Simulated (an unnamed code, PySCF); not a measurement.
H4MgOSeSi. Atoms are numbered in the order given.

```xyz
8

Mg     0.0887    -0.0805    -0.0808
Se    -1.4214     1.3652     1.1462
H     -1.2421     0.5231     2.3492
O      1.2060    -1.1411    -1.0057
Si     2.2263    -2.1108    -1.8510
H      1.4732    -3.0169    -2.7749
H      3.0396    -2.9715    -0.9347
H      3.1774    -1.3054    -2.6806
```
Charge 0, spin multiplicity 1.

The structure is a stationary point at B3LYP-D3(BJ)/def2-SVP. The structure was generated by enumeration; whether it is a known compound was not checked. The values are those of a single conformer.

Vertical ionisation energy (IE) and electron affinity (EA) in eV. Rows of orbital energies are one-electron estimates. Where ΔSCF, EOM or ADC give a negative EA the extra electron is unbound and the value depends on the basis.

```tsv
level	IE	EA
−ε(HOMO), −ε(LUMO), B3LYP/def2-TZVP (PySCF)	6.79	1.89
−ε(HOMO), −ε(LUMO), PBE/def2-TZVP (PySCF)	5.95	2.33
ΔSCF, CAM-B3LYP/def2-SVPD (unnamed code), final states of multiplicity 2 and 2	9.35	0.32
ΔSCF, PBE/def2-SVPD (unnamed code), final states of multiplicity 2 and 2	8.69	0.50
```

What vertical singlet–triplet gap does ΔSCF give with CAM-B3LYP/def2-SVPD (unnamed code) and with PBE/def2-SVPD (unnamed code)? (Estimate from the structure and the level; the computed values follow.)

4.22 and 3.80 eV (triplet above singlet where positive).
